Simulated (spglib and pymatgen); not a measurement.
## MgZnCu: one structure

The cell below is in an arbitrary setting: basis, origin, orientation and order of atoms are not standard.

```cif
data_Cu2Mg2Zn2
_chemical_formula_sum 'Cu2 Mg2 Zn2'
_space_group_name_H-M_alt 'P 1'
_space_group_IT_number 1
_cell_length_a 4.99506
_cell_length_b 8.73002
_cell_length_c 5.00854
_cell_angle_alpha 125.502
_cell_angle_beta 60.089
_cell_angle_gamma 73.376
loop_
_space_group_symop_operation_xyz
  'x, y, z'
loop_
_atom_site_label
_atom_site_type_symbol
_atom_site_fract_x
_atom_site_fract_y
_atom_site_fract_z
_atom_site_occupancy
Cu1 Cu 0.83524 0.09251 0.80024 1
Cu2 Cu 0.33524 0.59251 0.30024 1
Mg1 Mg 0.83894 0.71566 0.16969 1
Mg2 Mg 0.83154 0.46936 0.43079 1
Zn1 Zn 0.33524 0.09251 0.30024 1
Zn2 Zn 0.83524 0.09251 0.30024 1
```

Task: Determine the space group and list the independent atoms.

Result: Orthorhombic, point group mmm, Pearson symbol oI12; the primitive cell holds 6 atoms. Sites, in one of the equivalent choices of origin:

Space group Imma (No. 74); a = 4.995 Å, b = 5.056 Å, c = 7.059 Å, α = 90.00°, β = 90.00°, γ = 90.00°

```json
[
 {"atom": "Mg", "site": "4e", "symmetry": "mm2", "x": "0.0000", "y": "0.7500", "z": "0.1269"},
 {"atom": "Zn", "site": "4c", "symmetry": ".2/m.", "x": "0.2500", "y": "0.2500", "z": "0.2500"},
 {"atom": "Cu", "site": "4b", "symmetry": "2/m..", "x": "0.0000", "y": "0.0000", "z": "0.5000"}
]
```

The structure is the DFT-relaxed one (GGA, GGA+U or r2SCAN) of Materials Project entry mp-1221951. (spglib and pymatgen; tolerance 0.01 Å.)
